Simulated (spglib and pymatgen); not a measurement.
Li3As: hexagonal, a = 4.3415 Å, b = 4.3415 Å, c = 7.7456 Å, α = 90.00°, β = 90.00°, γ = 120.00°.

### Question
Give the spacings of the planes (3 2 -2) and (3 1 -1) and the angle between them.

### Answer
d(3 2 -2) = 0.842 Å, d(3 1 -1) = 1.033 Å, angle between normals 10.6°; both lie in the zone [0 -1 -1].

### Question
Compute d for (201) and (021) and their interplanar angle.

### Answer
d(201) = 1.827 Å, d(021) = 1.827 Å, angle between normals 58.1°; both lie in the zone [-1 -1 2].

### Question
Give the spacings of the planes (322) and (332) and the angle between them.

### Answer
d(322) = 0.842 Å, d(332) = 0.711 Å, angle between normals 6.7°; both lie in the zone [-2 0 3].

Structure: Materials Project mp-757, relaxed with DFT. Analysis: spglib and pymatgen, 0.01 Å.
